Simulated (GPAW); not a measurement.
## Optical response of AgB2

Aim: the dielectric function of AgB2, and the optical constants that follow from it.

Program: GPAW 26.7.0. Level of theory: DFT, PBE, plane-wave PAW (GPAW data sets), scalar-relativistic, RPA, optical limit. Results are calculated unless marked as measured.

## (1) The structure

The structure is hexagonal, space group P6/mmm (No. 191). The conventional cell has a = 3.000 Å, b = 3.000 Å, c = 3.240 Å, α = 90.00°, β = 90.00°, γ = 120.00°. Ag has 12 B at 2.37 Å nearest. Nearest to B lie 3 B at 1.73 Å and 6 Ag at 2.37 Å. Farther neighbours are not listed.

## (2) Ground state

First the ground state: is it a metal or has it a gap?

This step: DFT, PBE, plane-wave PAW (GPAW data sets), scalar-relativistic, ground state (GPAW 26.7.0).

Input file gs.py:

```python
from ase import Atoms
from ase.dft.bandgap import bandgap
from gpaw import GPAW, PW, FermiDirac

atoms = Atoms(['Ag', 'B', 'B'],
              cell=[[3.00000000, 0.00000000, 0.00000000],
                    [-1.50000000, 2.59807621, 0.00000000],
                    [0.00000000, 0.00000000, 3.24000000]],
              scaled_positions=[[0.00000000, 0.00000000, 0.00000000],
                                [0.66666667, 0.33333333, 0.50000000],
                                [0.33333333, 0.66666667, 0.50000000]],
              pbc=[True, True, True])
atoms.calc = GPAW(mode=PW(500), xc='PBE', kpts={'size': (9, 9, 7), 'gamma': True},
                  occupations=FermiDirac(0.05), maxiter=150, txt='gs.txt')
print('energy (eV)', atoms.get_potential_energy())
print('Fermi level (eV)', atoms.calc.get_fermi_level())
print('valence electrons', atoms.calc.get_number_of_electrons())
print('gap (eV)', bandgap(atoms.calc, output=None)[0])
print('direct gap (eV)', bandgap(atoms.calc, direct=True, output=None)[0])
atoms.calc.write('gs.gpw')
```

On the command line:

```bash
$ OMP_NUM_THREADS=1 python gs.py
```

Numbers of over 12 decimals in the logs are rounded to 6 here.

The program printed:

```text
__  _  _
 | _ |_)|_||  |
 |__||  | ||/\| - 26.7.0

Versions:
  Python: 3.12.14
  ASE:    3.29.0
  Numpy:  2.5.5
  Scipy:  1.18.1
  Libxc:  7.0.0

Input parameters:
  mode=PW(ecut=500.0),
  kpts=MonkhorstPack(size=(9, 9, 7), gamma=True),
  maxiter=150,
  occupations=Occupations(name='fermi-dirac', width=0.05, fixmagmom=False),
  xc=XC(name='PBE')

Diagonalizing LCAO Hamiltonian
Converting LCAO to pw mode

         B  B

       Ag

Atoms  # Å, Bohr magnetons
|   | symbol |         x |        y |        z |    initial magnetic moments |
| 0 |     Ag |  0.000000 | 0.000000 | 0.000000 | ( 0.0000,  0.0000,  0.0000) |
| 1 |      B |  1.500000 | 0.866025 | 1.620000 | ( 0.0000,  0.0000,  0.0000) |
| 2 |      B | -0.000000 | 1.732051 | 1.620000 | ( 0.0000,  0.0000,  0.0000) |

Unit cell  # Å
| periodic |         x |        y |        z |  lengths |     angles |
|      yes |  3.000000 | 0.000000 | 0.000000 | 3.000000 |  90.000000 |
|      yes | -1.500000 | 2.598076 | 0.000000 | 3.000000 |  90.000000 |
|      yes |  0.000000 | 0.000000 | 3.240000 | 3.240000 | 120.000000 |

Number of symmetries: 24
Symmetry operations  # r_c * U_cc + t_c -> r_c
|    | kind |            matrix            |
|  0 |  σ   |  1, 1, 0,  0,-1, 0,  0, 0, 1 |
|  1 |  C2  |  1, 1, 0,  0,-1, 0,  0, 0,-1 |
|  2 |  C6  |  1, 1, 0, -1, 0, 0,  0, 0, 1 |
|  3 |  S6  |  1, 1, 0, -1, 0, 0,  0, 0,-1 |
|  4 |  E   |  1, 0, 0,  0, 1, 0,  0, 0, 1 |
|  5 |  σ   |  1, 0, 0,  0, 1, 0,  0, 0,-1 |
|  6 |  σ   |  1, 0, 0, -1,-1, 0,  0, 0, 1 |
|  7 |  C2  |  1, 0, 0, -1,-1, 0,  0, 0,-1 |
|  8 |  σ   |  0, 1, 0,  1, 0, 0,  0, 0, 1 |
|  9 |  C2  |  0, 1, 0,  1, 0, 0,  0, 0,-1 |
| 10 |  C3  |  0, 1, 0, -1,-1, 0,  0, 0, 1 |
| 11 |  S3  |  0, 1, 0, -1,-1, 0,  0, 0,-1 |
| 12 |  C6  |  0,-1, 0,  1, 1, 0,  0, 0, 1 |
| 13 |  S6  |  0,-1, 0,  1, 1, 0,  0, 0,-1 |
| 14 |  σ   |  0,-1, 0, -1, 0, 0,  0, 0, 1 |
| 15 |  C2  |  0,-1, 0, -1, 0, 0,  0, 0,-1 |
| 16 |  σ   | -1, 0, 0,  1, 1, 0,  0, 0, 1 |
| 17 |  C2  | -1, 0, 0,  1, 1, 0,  0, 0,-1 |
| 18 |  C2  | -1, 0, 0,  0,-1, 0,  0, 0, 1 |
| 19 |  i   | -1, 0, 0,  0,-1, 0,  0, 0,-1 |
| 20 |  C3  | -1,-1, 0,  1, 0, 0,  0, 0, 1 |
| 21 |  S3  | -1,-1, 0,  1, 0, 0,  0, 0,-1 |
| 22 |  σ   | -1,-1, 0,  0, 1, 0,  0, 0, 1 |
| 23 |  C2  | -1,-1, 0,  0, 1, 0,  0, 0,-1 |

BZ-sampling:
  Number of BZ points: 567
  Number of IBZ points: 48

  Monkhorst-Pack size: [9, 9, 7]
  Monkhorst-Pack shift: [0, 0, 0]

K-points  # in reciprocal-cell coordinates
|     |                                coordinates |     weight |
|   0 | (  0.00000000,   0.00000000,   0.00000000) | 0.00176367 |
|   1 | (  0.00000000,   0.00000000,   0.14285714) | 0.00352734 |
|   2 | (  0.00000000,   0.00000000,   0.28571429) | 0.00352734 |
|   3 | (  0.00000000,   0.00000000,   0.42857143) | 0.00352734 |
|   4 | (  0.11111111,   0.00000000,   0.00000000) | 0.01058201 |
|   5 | (  0.11111111,   0.00000000,   0.14285714) | 0.02116402 |
|   6 | (  0.11111111,   0.00000000,   0.28571429) | 0.02116402 |
|   7 | (  0.11111111,   0.00000000,   0.42857143) | 0.02116402 |
|   8 | (  0.22222222,  -0.11111111,   0.00000000) | 0.01058201 |
|   9 | (  0.22222222,  -0.11111111,   0.14285714) | 0.02116402 |
| ... |                                            |            |
|  47 | (  0.44444444,   0.44444444,   0.42857143) | 0.02116402 |

Plane wave coefficients: 666
Cutoff: 500.0 eV

Spin-components: 1 (collinear spins)
Bands:           18
Projectors:      16
Spin-degeneracy: 2
Datatype:        complex128

Parallelization:
  kpt:    1
  domain: 1
  band:   1

Density:
  Valence electrons: 23.0
  Components: 1
  Grid points: [16 16 18]
  Charge: 0.0  # |e|

Potential:
  Grid points: [16 16 18]

species:
  Ag:
    name:    Silver
    id:
    Z:       47.0
    valence: 17
    core:    30
    charge:  0.0  # [|e|]
    compensation charges:
      type: gauss
      rc: 0.40  # [Å]
      lmax: 2
    cutoffs:
      filter: 2.35  # [Å]
      core: 2.19  # [Å]
    projectors
    | kind |    occ | energy [eV] | rcut [Å] |
    |   5s |  1.000 |      -4.401 |    1.286 |
    |   4p |  6.000 |     -58.577 |    1.328 |
    |   5p |  0.000 |      -0.738 |    1.328 |
    |   4d | 10.000 |      -7.446 |    1.180 |
    |    s |        |      22.811 |    1.286 |
    |    d |        |      19.766 |    1.180 |

    Using partial waves for Ag as LCAO basis

  B:
    name:    Boron
    id:
    Z:       5.0
    valence: 3
    core:    2
    charge:  0.0  # [|e|]
    compensation charges:
      type: gauss
      rc: 0.20  # [Å]
      lmax: 2
    cutoffs:
      filter: 1.14  # [Å]
      core: 1.38  # [Å]
    projectors
    | kind |    occ | energy [eV] | rcut [Å] |
    |   2s |  2.000 |      -9.443 |    0.635 |
    |   2p |  1.000 |      -3.606 |    0.635 |
    |    s |        |      17.768 |    0.635 |
    |    p |        |      23.605 |    0.635 |
    |    d |        |       0.000 |    0.635 |

    Using partial waves for B as LCAO basis

Reference energy: -145936.805488  # eV

eigensolver:
  PPCG
  Converge bands: occupied
  niter=2

density mixing:
  MSR1-Mixer
  Pratt-step length: 0.05
  Maximum mixing coefficient: 0.75
  Old densities: 10
  SVD Regularization: 0.005
  Good broyden scale: 1.0
  Trust region scale: 1.0
  Backstep threshold: 4.0
  History deletion threshold: 6.0
  Fourier metric: weight=20.0, sigma=0.015

occupation numbers:
  Fermi-Dirac:
    width: 0.0500  # eV

poisson solver:
  ecut: 4000.0  # eV

xc functional:
  name: PBE with 2 nearest neighbor stencil

convergence criteria:
- Maximum [total energy] change in last 3 cyles: 0.0005 eV / valence electron
- Maximum integral of absolute [dens]ity change: 0.0001 electrons / valence electron
- Maximum integral of absolute [eigenst]ate change: 4e-08 eV^2 / valence electron
maximum number of iterations: 150

SCF iterations
|iter     |      energy | eigst |  dens |
|iter:   1||  -17.699121 | +0.16 |       |
|iter:   2||  -16.379454 | -1.99 | -0.89 |
|iter:   3||  -13.469735 | -1.05 | -0.96 |
|iter:   4||  -13.361219 | -2.86 | -1.56 |
|iter:   5||  -13.342385 | -3.34 | -1.93 |
|iter:   6||  -13.341600 | -4.19 | -2.39 |
|iter:   7||  -13.341546c| -5.23 | -3.03 |
|iter:   8||  -13.341546c| -6.75 | -3.88 |
|iter:   9||  -13.341546c| -7.87c| -4.47c|

Converged in 9 steps
SCF loop duration: 7.149 s (0.794 s/step)
Energy contributions relative to reference atoms: (reference = -145936.805488)

Energy contributions:
  Kinetic:          40.481498
  Coulomb:         -32.429465
  Zero:              0.090735
  External:          0.000000
  Xc:              -21.478849
  Entropy:          -0.010929
  Spinorbit:         0.000000
  ----------------------------
  Free energy:     -13.347011
  Extrapolated:    -13.341546

dipole moment: (-4.694628, -8.131335, -10.140397)  # |e|*Ang

Fermi level: 12.053
Eigenvalues  # (at kpt = [0.000, 0.000, 0.000])
| band index |      eig [eV] | occ [0-2] |
|          0 |       -44.570 |     2.000 |
|        ... |               |           |
|          2 |       -44.502 |     2.000 |
|          3 |        -2.385 |     2.000 |
|          4 |         4.888 |     2.000 |
|          5 |         5.401 |     2.000 |
|          6 |         5.401 |     2.000 |
|          7 |         6.990 |     2.000 |
|          8 |         6.990 |     2.000 |
|          9 |         8.763 |     2.000 |
|         10 |        13.088 |     0.000 |
|         11 |        13.088 |     0.000 |
|         12 |        17.630 |     0.000 |
|         13 |        17.630 |     0.000 |
|         14 |        17.743 |     0.000 |
|         15 |        19.225 |     0.000 |
|         16 |        21.903 |     0.000 |
|         17 |        28.795 |     0.000 |

No gap
No difference between direct/indirect transitions

--- standard output ---
energy (eV) -13.341546
Fermi level (eV) 12.053099
valence electrons 23.0
gap (eV) 0.0
direct gap (eV) 0.0
```

The job ended after 8.9 s (1 thread of Arm Neoverse V2, shared host; peak memory 0.14 GiB).

This step gave:

```
energy       : -13.34 eV
Fermi energy : 12.05 eV
electrons    : 23
```

There are states at the Fermi level within the smearing, so the occupations stay smeared and the carriers get a Drude term.

## (3) Bands for the response

At the fixed density, many empty bands are solved on the mesh of the response, since the spectrum sums over them.

This step: DFT, PBE, plane-wave PAW (GPAW data sets), scalar-relativistic, bands at fixed density (GPAW 26.7.0).

Input file nscf.py:

```python
from ase.dft.bandgap import bandgap
from gpaw import GPAW, FermiDirac

calc = GPAW('gs.gpw').fixed_density(kpts={'size': (18, 18, 18), 'gamma': True}, nbands=31, convergence={'bands': 25},
                                    occupations=FermiDirac(0.05), txt='nscf.txt')
print('gap (eV)', bandgap(calc, output=None)[0])
print('direct gap (eV)', bandgap(calc, direct=True, output=None)[0])
calc.write('full.gpw', mode='all')
```

On the command line:

```bash
$ OMP_NUM_THREADS=1 python nscf.py
```

The program printed:

```text
Diagonalizing LCAO Hamiltonian
Converting LCAO to pw mode
convergence criteria:
- Maximum integral of absolute [eigenst]ate change: 4e-08 eV^2 / valence electron
maximum number of iterations: 150

SCF iterations
|iter     |      energy | eigst |  dens |
|iter:   1||             | +2.35 |       |
|iter:   2||             | +0.41 |       |
|iter:   3||             | -1.40 |       |
|iter:   4||             | -3.15 |       |
|iter:   5||             | -4.67 |       |
|iter:   6||             | -6.50 |       |
|iter:   7||             | -7.51c|       |
SCF steps: 7
  __  _  _
 | _ |_)|_||  |
 |__||  | ||/\| - 26.7.0

Versions:
  Python: 3.12.14
  ASE:    3.29.0
  Numpy:  2.5.5
  Scipy:  1.18.1
  Libxc:  7.0.0

Input parameters:
  mode=PW(ecut=500.0),
  convergence={'bands': 25},
  gpts=array([16, 16, 18]),
  kpts=MonkhorstPack(size=(18, 18, 18), gamma=True),
  maxiter=150,
  nbands=31,
  occupations=Occupations(name='fermi-dirac', width=0.05, fixmagmom=False),
  parallel={},
  xc=XC(name='PBE')

--- standard output ---
gap (eV) 0.0
direct gap (eV) 0.0
```

The job ended after 75 s (1 thread; peak memory 0.32 GiB).

(Continued in part 2 of 2.)

[Machine, clock and banner lines and Python warnings are left out of the logs.]

[Logs are printed without paths, hosts, clocks, repeated set-up lines and the standing remarks that a program may print on its own settings, such as how far it seeks lower states.]

[Hosts, paths, dates, database ids (printed as entryN), source tags and the programs' standing remarks are cut or masked in the printed files.]
